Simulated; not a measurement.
# SiPb (model cell, started as CsCl type): from the cell to its phonons, part 2 of 2

Wanted: phonon frequencies of SiPb (model cell, started as CsCl type) and what follows from them.

DFT LDA, scalar-relativistic, plane waves, PAW.

So far. Step 4 (Tight relaxation): The forces vanish by symmetry and the pressure is -0.001 GPa, within the tolerances set. The cell now holds 22.30 Å³/atom. Step 5 (Zone-centre response): Before it was imposed, the acoustic sum rule was missed by 3.8e-6 eV/Å². Small misses are needed for a sound result but don't prove that mesh and cutoff are converged. The lowest optical mode is real, 127 cm⁻¹. The relaxed cell has a = 3.546 Å (conventional setting).

The structure was built from a prototype and need not be the compound's stable phase.

## (6) Response at finite wavevector

Stability and thermal properties need the whole zone. Linear response on a 4×4×4 q mesh gives force constants as far as a supercell of that size would.

File input.yaml:

```yaml
crystal:
  lattice:
    - [3.5460626795, 0.0, 0.0]
    - [0.0, 3.5460626795, 0.0]
    - [0.0, 0.0, 3.5460626795]
  atoms:
    - { symbol: Pb, position: [0.0, 0.0, 0.0] }
    - { symbol: Si, position: [0.5, 0.5, 0.5] }
kpoints:
  mp_grid: { grid: [12, 12, 12] }
hamiltonian:
  xc: lda
scf:
  occupations: { method: methfessel_paxton, width: 0.15 }
output:
  eigenvalues: true
phonons:
  method: dfpt
  qmesh: [4, 4, 4]
  temperatures: { t_max: 1000, t_step: 50 }
  qpath:
    path:
      - [[0.0, 0.0, 0.0], [0.0, 0.5, 0.0], [0.5, 0.5, 0.0], [0.0, 0.0, 0.0], [0.5, 0.5, 0.5], [0.0, 0.5, 0.0]]
      - [[0.5, 0.5, 0.5], [0.5, 0.5, 0.0]]
    npoints: 10
```

On the command line:

```bash
> dft run input.yaml --threads 4 --pin off --max-ram 7168MiB --backend cpu --events-out ev --progress --plain --runs-dir out
```

Numbers of over 12 decimals in the logs are rounded to 6 here.

The program printed:

```text
[...]
Crystal: 2 atoms, lattice volume = 44.590 Å³
Basis set: ecut = 420 eV, 895 PW (Γ), exchange–correlation on 48×48×48 points (8 copies of the dense FFT grid, shifted against one another)
Bands: 13, of which v1, the nominal top of the filled ones, is band 9 counted from 1 (8 counted from 0)
Symmetry: 48 space group operations
k-points: 84 of 1728
[...]
SCF iter   1: F=—  HF=-12209.945016 eV  |F-HF|=—  |Δ(HF+E_count)|=         —  Δρ=4.82e-3  dr2=6.85e-3  ethr=1.77e-3  ⟨swp⟩=7.6  Hψ=15599  notcnv=0  defer=23
[...]
SCF iter   9: F=-12209.942464 eV  HF=-12209.942464 eV  |F-HF|=1.82e-12  |Δ(HF+E_count)|=  1.27e-11  S|Δr|=    0.00e0  Δρ=9.79e-9  dr2=6.17e-14  ethr=1.00e-12  ⟨swp⟩=10.3  Hψ=7698  notcnv=0
SCF 1 converged in 9 iterations: F = -12209.942464 eV  dr2 = 6.17e-14
[...]
SCF iter   3: F=-12209.942464 eV  HF=-12209.942464 eV  |F-HF|=3.64e-12  |Δ(HF+E_count)|=  9.09e-12  S|Δr|=    0.00e0  Δρ=1.44e-7  dr2=4.65e-12  ethr=1.00e-12  ⟨swp⟩=3.7  Hψ=3619  notcnv=0
SCF 2 converged in 3 iterations: F = -12209.942464 eV  dr2 = 4.65e-12
phonons: the bands overlap, so this run is a metal and interpolates without the dipole-dipole term. If the crystal is really an insulator or semiconductor, its LO-TO splitting is missing
NSCF: frozen V_eff on 84 k-points
[...]
DFPT response loops at q = (0, 0, 0) (fractional): preconditioner auto → Kerker (q_TF=auto, 2.345 Å⁻¹) (partly filled bands, converged f_vac=0.000); β = 1.00, the filter's whole step (`scf.mixing.beta` (0.50) is not read by the response loops under this deck's `scf.mixing.preconditioner`; to damp them name `kerker` or `kerker_dos`, under which they read `scf.mixing.beta`, and type it under 1.00, their step now; both keys bind the ground state too); Broyden in place of MSR1
[...]
SCF converged after 9 iterations
[...]
Free energy (F): -12209.942464 eV
[...]
Internal energy: -12209.944051 eV  (E = F + TS)
E sigma→0 (E₀):  -12209.942860 eV
Entropy (-TS):   0.001587 eV (0.793 meV/atom)
Fermi energy:    10.644104 eV
[...]
--- Band table (eV; the first three rows and the last of 84) ---
  k-point 0: bands = [... 5 lower, -1.9803, 7.7691, 10.0589, 10.0589, 10.0589, 14.7231, 14.7231, 19.4898, ... 4 higher]
  k-point 1: bands = [... 5 lower, -1.8946, 7.2796, 10.1525, 10.1525, 10.1730, 14.7685, 15.2667, 19.0164, ... 4 higher]
  k-point 2: bands = [... 5 lower, -1.6369, 6.1738, 10.4302, 10.4302, 10.4371, 14.9016, 16.4622, 17.9937, ... 4 higher]
  k-point 83: bands = [... 5 lower, 4.3415, 5.2458, 8.9111, 8.9111, 8.9111, 9.1991, 9.1991, 9.1991, ... 4 higher]
--- Phonons (Γ-DFPT): 2 representative perturbations + reference (Σ response iterations 6) ---
  ASR residual: 5.486e-6 → 0.000e0 eV/Å²; symmetrization residual: 6.239e-6 eV/Å²
  ASR residual per site (eV/Å²): 5.49e-6 3.28e-7
  Γ frequencies (cm⁻¹): 0.00 0.00 0.00 127.04 127.04 127.04
--- Phonons (arbitrary-q DFPT): 10 irreducible q on the 4×4×4 mesh ---
  q = [0.0000, 0.0000, 0.0000] (star 1, of the zone-centre solve; hermiticity 8.50e-6, symmetrization 9.33e-12): -0.00 0.00 0.00 127.04 127.04 127.04
  q = [0.0000, 0.0000, 0.2500] (star 6, 4 solved perturbations in 1848 linear systems a pass and spin channel, the states on 588 of 1728 k-point pairs; hermiticity 1.23e-6, symmetrization 5.00e-12): 28.06 28.06 61.05 113.57 113.57 128.07
[...]
q = [0.0000, 0.2500, -0.5000] (star 12, 6 solved perturbations on 588 of 1728 k-point pairs; hermiticity 1.68e-6, symmetrization 7.73e-10): -26.44 37.32 45.29 99.07 109.91 124.79
[...]
sum rule: each row above includes the acoustic sum rule's correction from the zone centre's row sums; it moved no ω² by more than (0.08 cm⁻¹)²
  mesh force constants: q→R imaginary residual 2.54e-18; ASR residual 5.486e-6 → 0.000e0 eV/Å²; symmetrization residual 3.553e-15 eV/Å²
  interpolated dispersion: 62 rows × 6 modes
  density of states and harmonic sums: on the 20×20×20 q-mesh, interpolated from the force constants of a 4×4×4 supercell (no non-analytic term)
  largest difference from the sums on the solved wave vectors: F 4.32e-2 eV, S 5.18e-5 and C_V 8.56e-6 eV/K
  zero-point energy: 0.026674 eV/cell   skipped modes (ω ≤ 0): 223, of them read as no rigid motion or as one in doubt: 220 (7.754e-1 modes/cell left out, lowest -49.04 cm⁻¹)   left out of the sums: 1.29e-1 of the cell's modes: C_V's classical limit lies that fraction below 3 k_B per atom; for a crystal, a wire or a layer, F and S can be off by more, and a phonons.interpolated_qmesh denser along its periods is the remedy for the sampling
```

The job ended after 3.4 min (4 threads of Arm Neoverse V1, shared host; peak memory 1.8 GiB).

Numbers from this step:

| Item | Value |
| --- | --- |
| sum-rule residual before enforcement | 5.49e-6 eV/Å² |
| lowest frequency on the path | -49.04 cm⁻¹ |
| highest frequency on the path or at a solved wavevector | 170.7 cm⁻¹ |
| lowest mode on the q mesh (acoustic modes at Γ apart) | -49.04 cm⁻¹ |

Frequencies (cm⁻¹) solved at each irreducible wavevector; negative means imaginary. Frequencies by wavevector, by row:

```
q in reciprocal lattice units  star  mode 1  mode 2  mode 3  mode 4  mode 5  mode 6
                        0 0 0     1       0       0       0     127     127     127
                     0 0 0.25     6    28.1    28.1      61   113.6   113.6   128.1
                     0 0 -0.5     3    49.5    49.5    77.1    91.8   134.2   134.2
                  0 0.25 0.25    12   -16.5    33.7    50.5   109.7   113.3   126.3
                  0 0.25 -0.5    12   -26.4    37.3    45.3    99.1   109.9   124.8
                  0 -0.5 -0.5     3     -49     -49    -3.5    37.8   106.8   106.8
               0.25 0.25 0.25     8   -28.4    44.4    44.4   112.7   112.7   122.2
               0.25 0.25 -0.5    12   -29.7    12.2    65.4      98   112.9   114.8
               0.25 -0.5 -0.5     6      40      40    52.9    62.5   123.7   123.7
               -0.5 -0.5 -0.5     1    87.6    87.6    87.6   170.7   170.7   170.7
```

Interpolated from a 4×4×4 q mesh. The phonon branches at the labelled points (cm⁻¹):

```
    point  branch 1  branch 2  branch 3  branch 4  branch 5  branch 6
        Γ         0         0         0       127       127       127
  halfway        28        28        61       114       114       128
        X        50        50        77        92       134       134
  halfway       -26        37        45        99       110       125
        M       -49       -49        -4        38       107       107
  halfway       -16        34        50       110       113       126
        Γ         0         0         0       127       127       127
  halfway       -28        44        44       113       113       122
        R        88        88        88       171       171       171
  halfway       -30        12        65        98       113       115
        X        50        50        77        92       134       134
jump to R        88        88        88       171       171       171
  halfway        40        40        53        62       124       124
        M       -49       -49        -4        38       107       107
```

The phonon branches as a text plot (rows in cm⁻¹):

```
    166 |                                     ***         *
    157 |                                    *
    148 |                                        *         *
    139 |       *                           *    *       *  *
    130 |****  * ***         *******        *     *   ***  *
    120 | ** **   * *     ***  *** *********       * * *     *
    111 |   * *    *************        ****      *****       ***
    102 |         *        **                      *** *
     93 |      ***                                      **  *
     84 |           *     *                  *****        *
     75 |     ****   *                      *    **     ** *
     65 |   **    *      *                 *       *** *    **
     56 |          *  *       **         ** *     *   **    **
     47 |      ****     *    *      *** *         *     **
     38 |  * **    *   *   ***  *                       *    *
     29 | * *       **    *   *    *   *           * *        * *
     20 |*        *   *  *     * *                     *       *
     11 |  *            * *     *    **             *          **
      1 |**                      **
     -8 |          *   *       **  **                 *
    -17 |            *     ****                    * *        *
    -26 |                 *             *  *        *
    -35 |           * *  *                                    *
    -44 |            ****                **                    **
         Γ      X      M          Γ            R        X|R     M
```

The phonon density of states has structure finer than the step of the table below, so its rows give means over 10 cm⁻¹, whole bins alone (the curve runs from -49 to 171 cm⁻¹). Peaks (cm⁻¹: height): 49.0: 0.0528, 113.0: 0.178.

Tetrahedra on a 20×20×20 mesh, mean over bins of 2 cm-1. Interpolated from a 4×4×4 q mesh. Table of phonon density of states by wavenumber; means over each step:

wavenumber (cm⁻¹), phonon density of states (1/cm⁻¹/cell) and a bar:
```
      -40      0.019 #####
      -30      0.019 #####
      -20      0.016 ####
      -10      0.013 ###
        0      0.014 ####
       10      0.018 #####
       20      0.022 ######
       30      0.037 ##########
       40      0.043 ############
       50      0.049 ##############
       60      0.033 #########
       70      0.020 #####
       80      0.011 ###
       90      0.010 ###
      100      0.021 ######
      110      0.101 ############################
      120      0.106 ##############################
      130      0.036 ##########
      140      0.004 #
      150      0.002 
      160      0.001
```

The partial phonon density of states has structure finer than the step of the table below, so its rows give means over 10 cm⁻¹, whole bins alone (the curve runs from -57.9 to 182 cm⁻¹). Peaks (cm⁻¹: height): Pb -21.7: 0.0146, 46.3: 0.047, 112.7: 0.0348; Si 114.2: 0.131.

Phonopy on the run's constants, 17x17x17 mesh, Gaussian sigma 2.0 cm-1. Interpolated from a 4×4×4 q mesh. Table of partial phonon density of states by wavenumber; means over each step; values in 1/cm⁻¹/cell:

```
wavenumber (cm⁻¹)       Pb       Si
              -50  0.00141  0.00171
              -40  0.00982  0.00995
              -30   0.0105  0.00815
              -20   0.0130  0.00675
              -10   0.0103  0.00323
                0  0.00405  0.00100
               10   0.0137  0.00351
               20   0.0197  0.00604
               30   0.0309  0.00685
               40   0.0361  0.00653
               50   0.0411  0.00748
               60   0.0281  0.00506
               70   0.0163  0.00564
               80  0.00628  0.00392
               90  0.00283  0.00861
              100  0.00554   0.0173
              110   0.0239   0.0744
              120   0.0210   0.0849
              130  0.00502   0.0316
              140   3.1e-4  0.00349
              150   1.1e-4  0.00225
              160   2.8e-5  0.00116
              170   3.0e-7   3.9e-4
```

Second derivatives of the energy by pair, one row for each kind of neighbour of each atom listed. Each entry sums the pair over the periodic images of the supercell that the q mesh stands for, and in a polar crystal it holds the long-range dipole part too. Force constants by pair, by row:

```
atom  neighbour  distance (Å)  third of the trace (eV/Å²)  along the pair's line (eV/Å²)
 Pb1     itself             0                       2.908                              –
 Pb1         Si         3.071                      -0.134                        -0.7421
 Pb1         Pb         3.546                     -0.2321                        -0.8465
 Pb1         Pb         5.015                      0.0282                         0.0708
 Pb1         Si          5.88                     -0.0228                        -0.0523
 Pb1         Pb         6.142                     -0.0749                        -0.1491
 Pb1         Pb         7.092                      0.0073                        -0.0105
 Si2     itself             0                        1.08                              –
 Si2         Pb         3.071                      -0.134                        -0.7421
 Si2         Si         3.546                      0.0435                         0.0445
 Si2         Si         5.015                      0.0496                         0.1104
 Si2         Pb          5.88                     -0.0228                        -0.0523
 Si2         Si         6.142                     -0.0812                        -0.1447
 Si2         Si         7.092                      0.0201                          0.028
```

Symmetry leaves 10 wavevectors to solve. The lowest mode among them, the acoustic zeros apart, lies at q = (0, -0.5, -0.5) and is imaginary, 49.0i cm⁻¹, so the energy falls along it.

## (7) Isotope substitution, element Pb, natural mass 207.2 amu

An isotope changes the mass and not the force constants, so no new electronic calculation is needed; the shifts show which modes move this element.

The same force constants with the mass of Pb changed from 207.200 to 203.973 u (phonopy, no LO-TO term). Both lists are sorted by frequency; levels can cross, so a row need not hold one and the same mode. Modes under 3 cm⁻¹ are left out. Isotope shifts, by row:

```
          q  rank  natural mass (cm⁻¹)  changed mass (cm⁻¹)
      0 0 0     4                  127                127.2
      0 0 0     5                  127                127.2
      0 0 0     6                  127                127.2
   0 0 0.25     1                28.06                28.26
   0 0 0.25     2                28.06                28.26
   0 0 0.25     3                61.05                 61.5
   0 0 0.25     4                113.6                113.6
   0 0 0.25     5                113.6                113.6
   0 0 0.25     6                128.1                128.1
   0 0 -0.5     1                49.52                49.91
   0 0 -0.5     2                49.52                49.91
   0 0 -0.5     3                77.12                77.72
   0 0 -0.5     4                91.85                91.85
   0 0 -0.5     5                134.2                134.2
   0 0 -0.5     6                134.2                134.2
0 0.25 0.25     1               -16.47               -16.56
0 0.25 0.25     2                33.74                33.99
0 0.25 0.25     3                50.52                50.86
0 0.25 0.25     4                109.7                109.7
0 0.25 0.25     5                113.3                113.4
0 0.25 0.25     6                126.3                126.5
```

A mode of this element alone would shift by +0.79 %. The highest zone-centre frequency without the field goes from 127.0 to 127.2 cm⁻¹ (+0.1 %). The product of the frequency ratios over all optical modes at Γ is 1.003; the product rule, (m/m′)^(3k/2) (M′/M)^(3/2) with k = 1 such atoms and M the mass of the cell, gives 1.003.

## (8) Another isotope, element Si, natural mass 28.085 amu

The same for Si, from 28.09 to 29.97 u.

The same force constants with the mass of Si changed from 28.085 to 29.974 u (phonopy, no LO-TO term). Both lists are sorted by frequency; levels can cross, so a row need not hold one and the same mode. Modes under 3 cm⁻¹ are left out. Isotope shifts, by row:

```
          q  rank  natural mass (cm⁻¹)  changed mass (cm⁻¹)
      0 0 0     4                  127                123.5
      0 0 0     5                  127                123.5
      0 0 0     6                  127                123.5
   0 0 0.25     1                28.06                27.99
   0 0 0.25     2                28.06                27.99
   0 0 0.25     3                61.05                 60.9
   0 0 0.25     4                113.6                110.2
   0 0 0.25     5                113.6                110.2
   0 0 0.25     6                128.1                124.3
   0 0 -0.5     1                49.52                49.52
   0 0 -0.5     2                49.52                49.52
   0 0 -0.5     3                77.12                77.12
   0 0 -0.5     4                91.85                88.91
   0 0 -0.5     5                134.2                129.9
   0 0 -0.5     6                134.2                129.9
0 0.25 0.25     1               -16.47               -16.32
0 0.25 0.25     2                33.74                33.69
0 0.25 0.25     3                50.52                50.26
0 0.25 0.25     4                109.7                106.3
0 0.25 0.25     5                113.3                110.2
0 0.25 0.25     6                126.3                123.3
```

A mode of this element alone would shift by -3.20 %. The highest zone-centre frequency without the field goes from 127.0 to 123.5 cm⁻¹ (-2.8 %). The product of the frequency ratios over all optical modes at Γ is 0.918; the product rule, (m/m′)^(3k/2) (M′/M)^(3/2) with k = 1 such atoms and M the mass of the cell, gives 0.918.

## (9) What came out

```
space group after relaxation (within 0.01 Å)            : Pm-3m
volume per atom                                         : 22.3 Å³
electronic character                                    : no gap on this mesh
highest optical mode at the zone centre (no LO-TO term) : 127 cm⁻¹
lowest optical zone-centre mode                         : 127 cm⁻¹
lowest mode on the q mesh (acoustic modes at Γ apart)   : -49.0 cm⁻¹
highest frequency on the path or at a solved wavevector : 171 cm⁻¹
imaginary modes on the 4×4×4 q mesh                     : yes
```

Modes are clearly imaginary (beyond 10i cm⁻¹) at 5 of the 10 irreducible wavevectors, most at q = (0, -0.5, -0.5) (49.0i cm⁻¹), so this structure is not a minimum of the energy. The optical modes at Γ form one degenerate level at 127 cm⁻¹. The highest mode in this list at Γ, 127.0 cm⁻¹, is mostly motion of Si (88 % of the kinetic energy). With no gap, or one that is small against the smearing, the frequencies hang on the k mesh and the smearing, most of all near Kohn anomalies. Spin-orbit coupling is left out, which can matter for the heavy elements here. The starting cell was built on a prototype and not taken from a measurement, so the phase need not exist. These are harmonic frequencies at zero temperature: anharmonic shifts, linewidths and thermal expansion are left out.

[Logs are printed without paths, hosts, clocks, repeated set-up lines and the standing remarks that a program may print on its own settings, such as how far it seeks lower states.]

[Hosts, paths, dates, database ids (printed as entryN), source tags and the programs' standing remarks are cut or masked in the printed files.]
